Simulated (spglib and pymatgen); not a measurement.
Space group C2/c (No. 15); a = 6.5426 Å, b = 11.3894 Å, c = 6.9419 Å, α = γ = 90.00°, β = 90.53°

```csv
atom,site,symmetry,x,y,z
K,8f,1,0.0215,0.3425,0.0029
Zr,4e,2,0.0000,0.0467,0.2500
F,8f,1,0.4618,0.4005,0.0453
F,8f,1,0.1916,0.1927,0.2775
F,8f,1,0.2082,0.4846,0.2864
```

Question: List all atoms of the conventional cell.

Answer: 36 atoms, in fractional coordinates:

```csv
atom,x,y,z
K,0.0215,0.3425,0.0029
K,0.0215,0.6575,0.5029
K,0.4785,0.1575,0.9971
K,0.4785,0.8425,0.4971
K,0.5215,0.1575,0.5029
K,0.5215,0.8425,0.0029
K,0.9785,0.3425,0.4971
K,0.9785,0.6575,0.9971
Zr,0.0000,0.0467,0.2500
Zr,0.0000,0.9533,0.7500
Zr,0.5000,0.4533,0.7500
Zr,0.5000,0.5467,0.2500
F,0.0382,0.0995,0.9547
F,0.0382,0.9005,0.4547
F,0.4618,0.4005,0.0453
F,0.4618,0.5995,0.5453
F,0.5382,0.4005,0.4547
F,0.5382,0.5995,0.9547
F,0.9618,0.0995,0.5453
F,0.9618,0.9005,0.0453
F,0.1916,0.1927,0.2775
F,0.1916,0.8073,0.7775
F,0.3084,0.3073,0.7225
F,0.3084,0.6927,0.2225
F,0.6916,0.3073,0.7775
F,0.6916,0.6927,0.2775
F,0.8084,0.1927,0.2225
F,0.8084,0.8073,0.7225
F,0.2082,0.4846,0.2864
F,0.2082,0.5154,0.7864
F,0.2918,0.0154,0.7136
F,0.2918,0.9846,0.2136
F,0.7082,0.0154,0.7864
F,0.7082,0.9846,0.2864
F,0.7918,0.4846,0.2136
F,0.7918,0.5154,0.7136
```

Structure: Materials Project mp-5450, relaxed with DFT. Analysis: spglib and pymatgen, 0.01 Å.
